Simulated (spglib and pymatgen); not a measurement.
```cif
data_O6Ru2Sr
_chemical_formula_sum 'Sr1 Ru2 O6'
_space_group_name_H-M_alt 'P-31m'
_space_group_IT_number 162
_space_group_name_Hall '-P 3 2'
_cell_length_a 5.22395
_cell_length_b 5.22395
_cell_length_c 5.24520
_cell_angle_alpha 90.000
_cell_angle_beta 90.000
_cell_angle_gamma 120.000
loop_
_atom_site_label
_atom_site_type_symbol
_atom_site_symmetry_multiplicity
_atom_site_Wyckoff_symbol
_atom_site_fract_x
_atom_site_fract_y
_atom_site_fract_z
_atom_site_occupancy
Sr1 Sr 1 a 0.00000 0.00000 0.00000 1
Ru1 Ru 2 d 0.33333 0.66667 0.50000 1
O1 O 6 k 0.37946 0.37946 0.29912 1
```

**Question.** Decompose the zone-centre vibrations into irreducible representations and say which are IR or Raman active.

**Answer.** Point group -3m, 9 atoms in the primitive cell, 27 modes. Γ = 2A1g + 2A2g + 4Eg + A1u + 4A2u + 5Eu. Acoustic: A2u + Eu. IR active: 3A2u + 4Eu. Raman active: 2A1g + 4Eg. Silent: 2A2g + A1u. (Labels as in phonopy's character tables, standard setting.)

**Question.** Which tensor components does the point group allow?

**Answer.** 
- Point group: -3m
- Centre of inversion: yes
- Chiral (Sohncke) group: no
- Spontaneous polarisation: forbidden
- Dielectric tensor: 2 independent; non-zero ε11, ε22, ε33
- Piezoelectric tensor: all zero
- Elastic tensor: 6 independent; non-zero C11, C12, C13, C15, C22, C23, C25, C33, C44, C46, C55, C66

(Cartesian frame: a along x, b in the xy plane; Voigt indices.)

Coordinates from mp-1079784 of the Materials Project (computed, not measured). (spglib and pymatgen; tolerance 0.01 Å.)
